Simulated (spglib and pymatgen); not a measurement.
## V4GeS8 in Imm2

Space group Imm2 (No. 44); a = 6.812 Å, b = 6.946 Å, c = 9.634 Å, α = β = γ = 90.00°

```json
[
 {"atom": "V", "site": "4d", "symmetry": "m..", "x": "0.0000", "y": "0.2089", "z": "0.6035"},
 {"atom": "V", "site": "4c", "symmetry": ".m.", "x": "0.1944", "y": "0.0000", "z": "0.3950"},
 {"atom": "Ge", "site": "2a", "symmetry": "mm2", "x": "0.0000", "y": "0.0000", "z": "0.9943"},
 {"atom": "S", "site": "4c", "symmetry": ".m.", "x": "0.2464", "y": "0.5000", "z": "0.1287"},
 {"atom": "S", "site": "4c", "symmetry": ".m.", "x": "0.2716", "y": "0.0000", "z": "0.1344"},
 {"atom": "S", "site": "4d", "symmetry": "m..", "x": "0.0000", "y": "0.2611", "z": "0.3690"},
 {"atom": "S", "site": "4d", "symmetry": "m..", "x": "0.5000", "y": "0.2249", "z": "0.3631"}
]
```

### Question
Expand the sites to the full conventional cell.

### Answer
26 atoms, in fractional coordinates:

```csv
atom,x,y,z
V,0.0000,0.2089,0.6035
V,0.0000,0.7911,0.6035
V,0.5000,0.2911,0.1035
V,0.5000,0.7089,0.1035
V,0.1944,0.0000,0.3950
V,0.3056,0.5000,0.8950
V,0.6944,0.5000,0.8950
V,0.8056,0.0000,0.3950
Ge,0.0000,0.0000,0.9943
Ge,0.5000,0.5000,0.4943
S,0.2464,0.5000,0.1287
S,0.2536,0.0000,0.6287
S,0.7464,0.0000,0.6287
S,0.7536,0.5000,0.1287
S,0.2284,0.5000,0.6344
S,0.2716,0.0000,0.1344
S,0.7284,0.0000,0.1344
S,0.7716,0.5000,0.6344
S,0.0000,0.2611,0.3690
S,0.0000,0.7389,0.3690
S,0.5000,0.2389,0.8690
S,0.5000,0.7611,0.8690
S,0.0000,0.2751,0.8631
S,0.0000,0.7249,0.8631
S,0.5000,0.2249,0.3631
S,0.5000,0.7751,0.3631
```

The structure is the DFT-relaxed one (GGA, GGA+U or r2SCAN) of Materials Project entry mp-1103812. Analysis: spglib and pymatgen, 0.01 Å.
